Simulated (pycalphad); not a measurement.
Computed with pycalphad from the COST 507 light-alloy database (1999), at 1 atm. The database dates from 1999; later assessments differ in places, in temperatures and in the compounds included. Diffusion is slow at the low end, where real alloys seldom reach equilibrium.

Molar enthalpy of Nb-42.17Ti (wt.%) in equilibrium (SER reference):

```json
[
 {"T (°C)": "2727", "H (kJ/mol)": "120.56", "phases": "liquid"},
 {"T (°C)": "2577", "H (kJ/mol)": "113.90", "phases": "liquid"},
 {"T (°C)": "2427", "H (kJ/mol)": "107.24", "phases": "liquid"},
 {"T (°C)": "2277", "H (kJ/mol)": "100.67", "phases": "liquid"},
 {"T (°C)": "2127", "H (kJ/mol)": "94.20", "phases": "liquid"},
 {"T (°C)": "2027", "H (kJ/mol)": "89.95", "phases": "liquid"},
 {"T (°C)": "1977", "H (kJ/mol)": "87.83", "phases": "liquid"},
 {"T (°C)": "1827", "H (kJ/mol)": "61.60", "phases": "bcc"},
 {"T (°C)": "1777", "H (kJ/mol)": "59.71", "phases": "bcc"},
 {"T (°C)": "1677", "H (kJ/mol)": "56.03", "phases": "bcc"},
 {"T (°C)": "1527", "H (kJ/mol)": "50.75", "phases": "bcc"},
 {"T (°C)": "1377", "H (kJ/mol)": "45.72", "phases": "bcc"},
 {"T (°C)": "1227", "H (kJ/mol)": "40.92", "phases": "bcc"},
 {"T (°C)": "1077", "H (kJ/mol)": "36.31", "phases": "bcc"},
 {"T (°C)": "927", "H (kJ/mol)": "31.85", "phases": "bcc"},
 {"T (°C)": "777", "H (kJ/mol)": "27.52", "phases": "bcc"},
 {"T (°C)": "627", "H (kJ/mol)": "23.29", "phases": "bcc"},
 {"T (°C)": "477", "H (kJ/mol)": "13.62", "phases": "hcp + bcc"},
 {"T (°C)": "327", "H (kJ/mol)": "8.37", "phases": "hcp + bcc"}
]
```

Cooling from 1977 °C to 1827 °C, across the freezing range, releases 26.2 kJ/mol, or 394 J/g. The slope is 42 J/(mol K) in the liquid and 38 J/(mol K) just below the solidus, where it includes any heat of precipitation. Liquidus 1976 °C, solidus 1868 °C. Changes were sought between steps of 50 K, so a narrower field can be missed.
